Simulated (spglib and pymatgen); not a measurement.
# GdB$_{2}$Ir$_{3}$ in P6/mmm

Space group P6/mmm (No. 191); a = b = 5.4574 Å, c = 3.1485 Å, α = β = 90.00°, γ = 120.00°

| atom | site | symmetry | x | y | z |
|---|---|---|---|---|---|
| Gd | 1b | 6/mmm | 0.0000 | 0.0000 | 0.5000 |
| B | 2d | -6m2 | 0.3333 | 0.6667 | 0.5000 |
| Ir | 3f | mmm | 0.0000 | 0.5000 | 0.0000 |

**Question.** Do the factor-group analysis of the Γ-point phonons.

**Answer.** Point group 6/mmm, 6 atoms in the primitive cell, 18 modes. Γ = B1g + E2g + 3A2u + B1u + B2u + 4E1u + E2u. Acoustic: A2u + E1u. IR active: 2A2u + 3E1u. Raman active: E2g. Silent: B1g + B1u + B2u + E2u. (Labels as in phonopy's character tables, standard setting.)

Coordinates from mp-1077270 of the Materials Project (computed, not measured). By spglib and pymatgen, symprec 0.01 Å.
